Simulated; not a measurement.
# 1T-GeClBr monolayer in a perpendicular field, part 3 of 4

Aim: how the 1T-GeClBr monolayer screens a field along its normal, and what the field does to its bands. A positive field points along +c.

Plane-wave DFT, PBEsol-D3(BJ), built-in PAW (the session's first sound run).

So far, gap along the path (eV): 2.46 in steps 3, 4, 5, 6 and 7.

## (8) Response, atoms held

This step: plane-wave DFT, PBEsol-D3(BJ), built-in PAW; response to a field along the normal, atoms held.

The dipoles give the slope, and the difference of two potentials shows where the field is screened.

Numbers from this step:

```yaml
equivalent_conductor_thickness_p_eps_0ae: 4.620 Å
distance_between_the_outer_atoms: 3.103 Å
```

The dipole of the cell by applied field:

```csv
applied field (V/Å),dipole of the cell (e·Å)
-0.300,-0.119
-0.100,-0.0531
0.000,-0.0201
0.100,0.0129
0.500,0.145
```

Local field over the applied field, running mean. From the potentials at -0.1 and 0.1 V/Å; running mean over 2.5 Å. Local field over applied field against z:

z (Å), local field over applied field and a bar:
```
     4.10      1.000 ##############################
     4.54      0.999 ##############################
     4.98      0.998 ##############################
     5.42      0.994 ##############################
     5.86      0.984 #############################
     6.30      0.957 #############################
     6.74      0.898 ###########################
     7.18      0.793 #######################
     7.62      0.654 ###################
     8.06      0.501 ##############
     8.50      0.350 #########
     8.94      0.221 #####
     9.38      0.135 ##
     9.82      0.095 
    10.26      0.081 
    10.84      0.092 
    11.28      0.124 #
    11.72      0.185 ###
    12.16      0.288 #######
    12.60      0.425 ###########
    13.04      0.575 ################
    13.48      0.719 #####################
    13.92      0.843 #########################
    14.36      0.928 ############################
    14.80      0.972 #############################
    15.24      0.990 ##############################
    15.68      0.997 ##############################
    16.12      0.999 ##############################
    16.56      1.000 ##############################
    17.00      1.000 ##############################
```

Electrons, planar mean, per unit field. The induced electron density by z:

| z (Å) | induced electron density (e/Å³ per V/Å) |
| --- | --- |
| 4.10 | 8.4e-7 |
| 4.40 | 1.8e-6 |
| 4.84 | 5.4e-6 |
| 5.13 | 1.1e-5 |
| 5.57 | 3.3e-5 |
| 5.86 | 6.7e-5 |
| 6.16 | 1.3e-4 |
| 6.59 | 3.6e-4 |
| 6.89 | 6.9e-4 |
| 7.18 | 0.00124 |
| 7.62 | 0.00259 |
| 7.91 | 0.00344 |
| 8.35 | 0.00291 |
| 8.65 | 0.00168 |
| 8.94 | 1.0e-3 |
| 9.38 | 4.5e-4 |
| 9.67 | -3.2e-5 |
| 9.97 | -3.3e-4 |
| 10.41 | -3.3e-4 |
| 10.70 | 1.3e-4 |
| 11.14 | 1.6e-4 |
| 11.43 | -2.9e-4 |
| 11.72 | -7.5e-4 |
| 12.16 | -0.00144 |
| 12.46 | -0.00212 |
| 12.75 | -0.00312 |
| 13.19 | -0.00299 |
| 13.48 | -0.00203 |
| 13.92 | -8.8e-4 |
| 14.22 | -4.6e-4 |
| 14.51 | -2.3e-4 |
| 14.95 | -8.1e-5 |
| 15.24 | -3.9e-5 |
| 15.53 | -1.8e-5 |
| 15.97 | -5.8e-6 |
| 16.27 | -2.7e-6 |
| 16.71 | -8.5e-7 |
| 17.00 | -3.9e-7 |

The smaller of the gaps on the path and on the k-mesh, counted as 0 under 0.03 eV. The gap stays at 2.46 eV for applied field from -0.3 to 0.5 V/Å.

By hand: between -0.1 and 0.1 V/Å the dipole changes by 0.06600 e·Å, a slope of 0.3300 e·Å²/V. A perfect conductor of thickness t has p = ε₀AEt, so t = 180.95 × 0.3300 / 12.925 = 4.62 Å (e/ε₀ = 180.95 V·Å, A in Å²).

The induced dipole is that of a conductor 4.62 Å thick.

## (9) Same geometry, cutoff 420 eV, functional LDA

This step: plane-wave DFT, LDA, built-in PAW.

The geometry is kept and the functional is LDA; other changes against the main runs: SCF threshold 1.0e-10 → 1.0e-09 eV, k-mesh 18×18×1 → 6×6×1 and no dispersion term, which doesn't act on the electrons.

Contents of input.yaml:

```yaml
crystal:
  lattice:
    - [3.8632160802, 0.0, 0.0]
    - [-1.9316080401, 3.3456432657, 0.0]
    - [0.0, 0.0, 21.1034282058]
  atoms:
    - { symbol: Br, position: [0.6666666667, 0.3333333333, 0.4264709938] }
    - { symbol: Ge, position: [0.0, 0.0, 0.5049953907] }
    - { symbol: Cl, position: [0.3333333333, 0.6666666667, 0.5735290062] }
kpoints:
  mp_grid: { grid: [6, 6, 1] }
hamiltonian:
  xc: lda
scf:
  occupations: { method: fermi_dirac, width: 0.05 }
  convergence: { dr2_threshold: 1.0e-09 }
efield:
  axis: 3
  dipole_correction: true
  ramp_position: 0.9393
  ramp_width: 0.1128
  amplitude: 0.1
output:
  write_potential: true
  write_density: true
  volumetric_format: npy
```

Run with:

```
$ dft run input.yaml --threads 2 --pin off --max-ram 3072MiB --backend cpu --events-out ev --progress --plain --runs-dir out
```

Numbers of over 12 decimals in the logs are rounded to 6 here.

Log:

```text
[...]
Crystal: 3 atoms, lattice volume = 272.761 Å³
Basis set: ecut = 420 eV, 5387 PW (Γ)
Bands: 18, of which v1, the nominal top of the filled ones, is band 14 counted from 1 (13 counted from 0)
Symmetry: 6 space group operations
[...]
k-points: 7 of 36 (time reversal used)
[...]
SCF iter  10: F=-7955.430446 eV  HF=-7955.430446 eV  |F-HF|=4.26e-10  |Δ(HF+E_count)|=   3.76e-9  Δρ=4.80e-7  dr2=6.33e-10  ethr=3.57e-12  p=0.013 e·Å  D=8.75e-3 V/Å  ΔV_dip=-0.18 eV  dr2_dipole=7.21e-12  V_vac-E_F(+/−)=6.32/4.70 eV  ⟨swp⟩=3.4  Hψ=517  notcnv=0
SCF 1 converged in 10 iterations: F = -7955.430446 eV  dr2 = 6.33e-10
[...]
SCF converged after 10 iterations
Free energy (F): -7955.430446 eV
[...]
Internal energy: -7955.430446 eV  (E = F + TS)
E sigma→0 (E₀):  -7955.430446 eV
Fermi energy:    -2.534284 eV
Dipole field:    D = 0.008753 V/Å  (p = 0.013195 e·Å, saw-weighted, corrected)
Work function:   not extracted (applied field tilts the vacuum); planar V_es + V_field profile in the machine report
[...]
--- Band table (eV; the first three rows and the last of 7) ---
  k-point 0: bands = [... 10 lower, -5.7529, -4.9667, -4.9667, -4.3532, -1.3739, 0.0168, 0.0168, 2.1560]
  k-point 1: bands = [... 10 lower, -5.8830, -5.6696, -5.0580, -3.8505, -0.7231, 0.0300, 0.2938, 2.5248]
  k-point 2: bands = [... 10 lower, -6.4871, -5.6014, -5.2528, -4.1826, -0.4994, 0.6587, 0.8233, 2.8793]
  k-point 6: bands = [... 10 lower, -7.2274, -5.7424, -5.6085, -3.8995, 0.3919, 0.5681, 1.1629, 4.6271]
```

Run time: 2.3 s. Hardware: 2 threads of Intel Xeon 6975P-C (Granite Rapids), shared host; peak memory 0.51 GiB.

Numbers from this step:

```yaml
dipole_along_the_normal: 0.01319 e·Å
```

The dipole is 0.0132 e·Å.

## (10) Same geometry, cutoff 420 eV, functional LDA (run 2)

The same run in the opposite field.

Changes to input.yaml since step 9:

```diff
@@ -21,3 +21,3 @@
   ramp_width: 0.1128
-  amplitude: 0.1
+  amplitude: -0.1
 output:
```

Log:

```text
[...]
Crystal: 3 atoms, lattice volume = 272.761 Å³
Basis set: ecut = 420 eV, 5387 PW (Γ)
Bands: 18, of which v1, the nominal top of the filled ones, is band 14 counted from 1 (13 counted from 0)
Symmetry: 6 space group operations
[...]
k-points: 7 of 36 (time reversal used)
[...]
--- Band table (eV; the first three rows and the last of 7) ---
  k-point 0: bands = [... 10 lower, -5.7628, -4.9400, -4.9400, -4.3463, -1.3712, 0.0166, 0.0166, 2.4163]
  k-point 1: bands = [... 10 lower, -5.8810, -5.6610, -5.0376, -3.8473, -0.7234, 0.0354, 0.2938, 2.7743]
  k-point 2: bands = [... 10 lower, -6.5041, -5.5993, -5.2384, -4.1807, -0.4969, 0.6592, 0.8269, 2.8977]
  k-point 6: bands = [... 10 lower, -7.2290, -5.7535, -5.5906, -3.8985, 0.3963, 0.5700, 1.1637, 4.6363]
[key lines of the parts left out:]
SCF converged after 10 iterations
Free energy (F): -7955.434424 eV
Fermi energy:    -2.531754 eV
Dipole field:    D = -0.035134 V/Å  (p = -0.052960 e·Å, saw-weighted, corrected)
```

Run time: 2.4 s. Hardware: 2 threads; peak memory 0.54 GiB.

The dipole is -0.0530 e·Å.

## (11) Response at this level

This step: plane-wave DFT, LDA, built-in PAW; response to a field along the normal, atoms held.

The two signs of the field give the slope at this level.

Numbers from this step:

| Quantity | Value |
| --- | --- |
| equivalent conductor thickness p/(ε₀AE) | 4.631 Å |

The induced dipole is that of a conductor 4.63 Å thick.

## (12) Same geometry, cutoff 420 eV, functional PBE

This step: plane-wave DFT, PBE, built-in PAW.

The geometry is kept and the functional is PBE; other changes against the main runs: SCF threshold 1.0e-10 → 1.0e-09 eV, k-mesh 18×18×1 → 6×6×1 and no dispersion term, which doesn't act on the electrons.

Changes to input.yaml since step 10:

```diff
@@ -12,3 +12,3 @@
 hamiltonian:
-  xc: lda
+  xc: pbe
 scf:
@@ -21,3 +21,3 @@
   ramp_width: 0.1128
-  amplitude: -0.1
+  amplitude: 0.1
 output:
```

Log:

```text
[...]
Crystal: 3 atoms, lattice volume = 272.761 Å³
Basis set: ecut = 420 eV, 5387 PW (Γ)
Bands: 18, of which v1, the nominal top of the filled ones, is band 14 counted from 1 (13 counted from 0)
Symmetry: 6 space group operations
[...]
k-points: 7 of 36 (time reversal used)
[...]
--- Band table (eV; the first three rows and the last of 7) ---
  k-point 0: bands = [... 10 lower, -5.5392, -4.7575, -4.7575, -4.0615, -0.9581, 0.3510, 0.3510, 2.1813]
  k-point 1: bands = [... 10 lower, -5.6531, -5.4524, -4.8502, -3.5864, -0.3409, 0.3810, 0.6218, 2.5564]
  k-point 2: bands = [... 10 lower, -6.2638, -5.3901, -5.0436, -3.8993, -0.1270, 0.9791, 1.1526, 3.2333]
  k-point 6: bands = [... 10 lower, -6.9738, -5.5259, -5.3938, -3.6306, 0.7222, 0.9074, 1.4887, 4.9819]
[key lines of the parts left out:]
SCF converged after 11 iterations
Free energy (F): -8159.631133 eV
Fermi energy:    -2.194595 eV
Dipole field:    D = 0.008028 V/Å  (p = 0.012101 e·Å, saw-weighted, corrected)
```

Run time: 2.3 s. Hardware: 2 threads; peak memory 0.54 GiB; 4.1 s of CPU time.

The dipole is 0.0121 e·Å.

## (13) Same geometry, cutoff 420 eV, functional PBE (run 2)

The same run in the opposite field.

Changes to input.yaml since step 12:

```diff
@@ -21,3 +21,3 @@
   ramp_width: 0.1128
-  amplitude: 0.1
+  amplitude: -0.1
 output:
```

Log:

```text
[...]
Crystal: 3 atoms, lattice volume = 272.761 Å³
Basis set: ecut = 420 eV, 5387 PW (Γ)
Bands: 18, of which v1, the nominal top of the filled ones, is band 14 counted from 1 (13 counted from 0)
Symmetry: 6 space group operations
[...]
k-points: 7 of 36 (time reversal used)
[...]
--- Band table (eV; the first three rows and the last of 7) ---
  k-point 0: bands = [... 10 lower, -5.5489, -4.7299, -4.7299, -4.0540, -0.9551, 0.3513, 0.3513, 2.4589]
  k-point 1: bands = [... 10 lower, -5.6520, -5.4415, -4.8286, -3.5825, -0.3407, 0.3875, 0.6224, 2.8218]
  k-point 2: bands = [... 10 lower, -6.2812, -5.3872, -5.0281, -3.8968, -0.1239, 0.9801, 1.1567, 3.2759]
  k-point 6: bands = [... 10 lower, -6.9751, -5.5364, -5.3750, -3.6291, 0.7271, 0.9100, 1.4899, 4.9977]
[key lines of the parts left out:]
SCF converged after 10 iterations
Free energy (F): -8159.635307 eV
Fermi energy:    -2.191595 eV
Dipole field:    D = -0.035709 V/Å  (p = -0.053826 e·Å, saw-weighted, corrected)
```

Run time: 2.2 s. Hardware: 2 threads; peak memory 0.54 GiB.

The dipole is -0.0538 e·Å.

## (14) Response at this level

This step: plane-wave DFT, PBE, built-in PAW; response to a field along the normal, atoms held.

The induced dipole is that of a conductor 4.61 Å thick.

## (15) Same geometry, cutoff 500 eV, functional r2SCAN

This step: plane-wave DFT, r2SCAN, built-in PAW.

The geometry is kept and the functional is r2SCAN; other changes against the main runs: SCF threshold 1.0e-10 → 1.0e-09 eV, cutoff 420 → 500, k-mesh 18×18×1 → 6×6×1 and no dispersion term, which doesn't act on the electrons.

Changes to input.yaml since step 13:

```diff
@@ -12,3 +12,3 @@
 hamiltonian:
-  xc: pbe
+  xc: r2scan
 scf:
@@ -21,3 +21,3 @@
   ramp_width: 0.1128
-  amplitude: -0.1
+  amplitude: 0.1
 output:
```

Log:

```text
[...]
Crystal: 3 atoms, lattice volume = 272.761 Å³
Basis set: ecut = 500 eV, 6863 PW (Γ), exchange–correlation on 120×120×640 points (64 copies of the dense FFT grid, shifted against one another)
Bands: 18, of which v1, the nominal top of the filled ones, is band 14 counted from 1 (13 counted from 0)
Symmetry: 6 space group operations
[...]
--- Band table (eV; the first three rows and the last of 7) ---
  k-point 0: bands = [... 10 lower, -5.9482, -5.1428, -5.1428, -4.2566, -0.8458, 0.3466, 0.3466, 2.5135]
  k-point 1: bands = [... 10 lower, -6.0455, -5.8515, -5.2381, -3.8056, -0.2595, 0.4559, 0.6272, 2.8875]
  k-point 2: bands = [... 10 lower, -6.6991, -5.7934, -5.4360, -4.1251, -0.0293, 1.0055, 1.2366, 3.5284]
  k-point 6: bands = [... 10 lower, -7.4023, -5.9316, -5.7949, -3.8571, 0.8070, 1.0073, 1.5573, 5.3887]
[key lines of the parts left out:]
SCF converged after 10 iterations
Free energy (F): -8181.253318 eV
Fermi energy:    -2.250891 eV
Dipole field:    D = 0.008917 V/Å  (p = 0.013442 e·Å, saw-weighted, corrected)
```

Elapsed: 5.9 s, on 2 threads; peak memory 0.99 GiB.

The dipole is 0.0134 e·Å.

## (16) Same geometry, cutoff 500 eV, functional r2SCAN (run 2)

The same run in the opposite field.

Changes to input.yaml since step 15:

```diff
@@ -21,3 +21,3 @@
   ramp_width: 0.1128
-  amplitude: 0.1
+  amplitude: -0.1
 output:
```

Log:

```text
[...]
Crystal: 3 atoms, lattice volume = 272.761 Å³
Basis set: ecut = 500 eV, 6863 PW (Γ), exchange–correlation on 120×120×640 points (64 copies of the dense FFT grid, shifted against one another)
Bands: 18, of which v1, the nominal top of the filled ones, is band 14 counted from 1 (13 counted from 0)
Symmetry: 6 space group operations
[...]
--- Band table (eV; the first three rows and the last of 7) ---
  k-point 0: bands = [... 10 lower, -5.9584, -5.1145, -5.1145, -4.2498, -0.8438, 0.3464, 0.3464, 2.7709]
  k-point 1: bands = [... 10 lower, -6.0464, -5.8386, -5.2159, -3.8022, -0.2603, 0.4609, 0.6271, 3.1437]
  k-point 2: bands = [... 10 lower, -6.7180, -5.7902, -5.4200, -4.1231, -0.0270, 1.0059, 1.2398, 3.5547]
  k-point 6: bands = [... 10 lower, -7.4042, -5.9427, -5.7753, -3.8559, 0.8117, 1.0089, 1.5577, 5.3985]
[key lines of the parts left out:]
SCF converged after 10 iterations
Free energy (F): -8181.257148 eV
Fermi energy:    -2.248549 eV
Dipole field:    D = -0.034322 V/Å  (p = -0.051736 e·Å, saw-weighted, corrected)
```

Elapsed: 6.4 s, on 2 threads; peak memory 0.98 GiB; 12 s of CPU time.

The dipole is -0.0517 e·Å.

## (17) Response at this level

This step: plane-wave DFT, r2SCAN, built-in PAW; response to a field along the normal, atoms held.

The induced dipole is that of a conductor 4.56 Å thick.

## (18) Same geometry, cutoff 420 eV, functional HSE06

This step: plane-wave DFT, HSE06, built-in PAW.

The geometry is kept and the functional is HSE06; other changes against the main runs: SCF threshold 1.0e-10 → 1.0e-09 eV, k-mesh 18×18×1 → 6×6×1 and no dispersion term, which doesn't act on the electrons.

Changes to input.yaml since step 16:

```diff
@@ -12,3 +12,3 @@
 hamiltonian:
-  xc: r2scan
+  xc: hse06
 scf:
@@ -21,3 +21,3 @@
   ramp_width: 0.1128
-  amplitude: -0.1
+  amplitude: 0.1
 output:
```

Log:

```text
[...]
Crystal: 3 atoms, lattice volume = 272.761 Å³
Basis set: ecut = 420 eV, 5387 PW (Γ)
Bands: 18, of which v1, the nominal top of the filled ones, is band 14 counted from 1 (13 counted from 0)
Symmetry: 6 space group operations
[...]
k-points: 7 of 36 (time reversal used)
[...]
k-point 0: bands = [... 10 lower, -6.4659, -5.5808, -5.5808, -4.6292, -0.6968, 0.6601]
  k-point 1: bands = [... 10 lower, -6.5587, -6.3505, -5.6914, -4.1647, -0.0625, 0.6956]
  k-point 2: bands = [... 10 lower, -7.2683, -6.2993, -5.9121, -4.5075, 0.1600, 1.3353]
  k-point 6: bands = [... 10 lower, -7.9949, -6.4695, -6.2850, -4.2337, 1.0527, 1.2709]
  guard bands above this table: 2 of the run's 18 bands. The solve was not asked for them (output.publish_guard_bands: true or output.eigenvalues: true publishes all)
[key lines of the parts left out:]
Free energy (F): -8162.790890 eV
Fermi energy:    -2.357624 eV
Dipole field:    D = 0.008695 V/Å  (p = 0.013106 e·Å, saw-weighted, corrected)
```

Wall time 35 s (2 threads); peak memory 1.8 GiB; 65 s of CPU time.

The dipole is 0.0131 e·Å.

## (19) Same geometry, cutoff 420 eV, functional HSE06 (run 2)

The same run in the opposite field.

Changes to input.yaml since step 18:

```diff
@@ -21,3 +21,3 @@
   ramp_width: 0.1128
-  amplitude: 0.1
+  amplitude: -0.1
 output:
```

Log:

```text
[...]
Crystal: 3 atoms, lattice volume = 272.761 Å³
Basis set: ecut = 420 eV, 5387 PW (Γ)
Bands: 18, of which v1, the nominal top of the filled ones, is band 14 counted from 1 (13 counted from 0)
Symmetry: 6 space group operations
[...]
k-points: 7 of 36 (time reversal used)
[...]
--- Band table (eV; the first three rows and the last of 7) ---
  k-point 0: bands = [... 10 lower, -6.4776, -5.5500, -5.5500, -4.6203, -0.6943, 0.6601]
  k-point 1: bands = [... 10 lower, -6.5619, -6.3328, -5.6664, -4.1600, -0.0633, 0.7031]
  k-point 2: bands = [... 10 lower, -7.2897, -6.2941, -5.8937, -4.5046, 0.1629, 1.3359]
  k-point 6: bands = [... 10 lower, -7.9969, -6.4794, -6.2637, -4.2321, 1.0579, 1.2733]
[...]
[key lines of the parts left out:]
Free energy (F): -8162.794757 eV
Fermi energy:    -2.354547 eV
Dipole field:    D = -0.034347 V/Å  (p = -0.051774 e·Å, saw-weighted, corrected)
```

Elapsed: 36 s, on 2 threads; peak memory 1.8 GiB; 67 s of CPU time.

The dipole is -0.0518 e·Å.

## (20) Side by side

Times are for 2 threads of Intel Xeon 6975P-C (Granite Rapids), shared host. The runs compared:

| no. | functional | field | dipole along the normal (e·Å) | time | memory (GiB) |
| --- | --- | --- | --- | --- | --- |
| 1 | lda | 0.1 V/Å | 0.01319 | 2.3 s | 0.51 |
| 2 | lda | -0.1 V/Å | -0.05296 | 2.4 s | 0.54 |
| 3 | pbe | 0.1 V/Å | 0.01210 | 2.3 s | 0.54 |
| 4 | pbe | -0.1 V/Å | -0.05383 | 2.2 s | 0.54 |
| 5 | r2scan | 0.1 V/Å | 0.01344 | 5.9 s | 0.99 |
| 6 | r2scan | -0.1 V/Å | -0.05174 | 6.4 s | 0.98 |
| 7 | hse06 | 0.1 V/Å | 0.01311 | 35 s | 1.8 |
| 8 | hse06 | -0.1 V/Å | -0.05177 | 36 s | 1.8 |

## (21) Response at this level

This step: plane-wave DFT, HSE06, built-in PAW; response to a field along the normal, atoms held.

The induced dipole is that of a conductor 4.54 Å thick.

[end of part 3 of 4]

[Logs are printed without paths, hosts, clocks, repeated set-up lines and the standing remarks that a program may print on its own settings, such as how far it seeks lower states.]

[Hosts, paths, dates, database ids (printed as entryN), source tags and the programs' standing remarks are cut or masked in the printed files.]

[Maps of the electrostatic potential energy from the program leave out the sawtooth potential of an applied field or a dipole correction, so their vacuum need not be flat; planar profiles and work functions include it.]
